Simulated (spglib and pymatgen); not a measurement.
Space group P6₃/mcm (No. 193); a = b = 4.8743 Å, c = 10.9027 Å, α = β = 90.00°, γ = 120.00°

| atom | site | symmetry | x | y | z |
|---|---|---|---|---|---|
| Sr | 2a | -62m | 0.0000 | 0.0000 | 0.2500 |
| As | 4d | 3.2 | 0.3333 | 0.6667 | 0.0000 |
| O | 12k | ..m | 0.6167 | 0.6167 | 0.0953 |

In the conventional cell, repeated periodically, the As atom at (0.3333, 0.6667, 0.0000) of the first cell is replaced by Sc; no atom relaxes.

Q: Give the symmetry of the changed crystal and its independent sites.

A: Trigonal, point group 32 (order 6, from 24), Pearson symbol hP18. Sites in one of the equivalent settings:

Space group P312 (No. 149); a = b = 4.874 Å, c = 10.903 Å, α = β = 90.00°, γ = 120.00°

| atom | site | symmetry | x | y | z |
|---|---|---|---|---|---|
| Sr | 2g | 3.. | 0.0000 | 0.0000 | 0.2500 |
| As | 1e | 3.2 | 0.6667 | 0.3333 | 0.0000 |
| Sc | 1c | 3.2 | 0.3333 | 0.6667 | 0.0000 |
| As | 1d | 3.2 | 0.3333 | 0.6667 | 0.5000 |
| As | 1f | 3.2 | 0.6667 | 0.3333 | 0.5000 |
| O | 6l | 1 | 0.6167 | 0.6167 | 0.0953 |
| O | 6l | 1 | 0.3833 | 0.3833 | 0.5953 |

The structure is the DFT-relaxed one (GGA, GGA+U or r2SCAN) of Materials Project entry mp-983061. (spglib and pymatgen; tolerance 0.01 Å.)
